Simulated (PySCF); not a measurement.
Gas-phase reaction: WO3 + 3 F2 → WF6 + O3

Energies from PySCF, thermal terms from the rigid-rotor harmonic-oscillator model, ideal gas at 1 bar. † marks an energy on the PBE0/def2-TZVP geometry and frequencies. MP2 freezes the core. All species are closed-shell singlets. B3LYP is the form with VWN-RPA correlation. W: scalar-relativistic def2 core potential, no spin-orbit coupling. MP2 isn't extrapolated to the basis-set limit; its ΔH°(298 K) is -1253.1 kJ in def2-SVP and -1263.4 kJ in def2-TZVPP. The harmonic model lacks anharmonicity and excited electronic states, which grow with temperature; levels with a mode under 35 cm⁻¹ are left out. Strong static correlation: O3.

ΔH° and ΔS° at 298 K: B3LYP/def2-TZVP† -1276 kJ, -305 J/K; BLYP/def2-TZVP† -1247 kJ, -305 J/K; MP2/def2-TZVPP† -1263 kJ, -305 J/K; PBE/def2-TZVP† -1280 kJ, -305 J/K; PBE0/def2-SVP† -1323 kJ, -305 J/K; ωB97M-V/def2-TZVP† -1306 kJ, -305 J/K.

With the heat capacities included, give log10 K (1 bar) at 800, 1200, 1400, 1600, 2000 K from B3LYP/def2-TZVP†, BLYP/def2-TZVP†, MP2/def2-TZVPP†, PBE/def2-TZVP†, PBE0/def2-SVP†, ωB97M-V/def2-TZVP†.


```csv
T (K),B3LYP/def2-TZVP†,BLYP/def2-TZVP†,MP2/def2-TZVPP†,PBE/def2-TZVP†,PBE0/def2-SVP†,ωB97M-V/def2-TZVP†
800,67.6,65.7,66.8,67.9,70.7,69.6
1200,40.1,38.9,39.6,40.3,42.2,41.5
1400,32.3,31.2,31.9,32.5,34.1,33.4
1600,26.5,25.5,26.1,26.6,28.0,27.5
2000,18.3,17.6,18.0,18.4,19.5,19.1
```
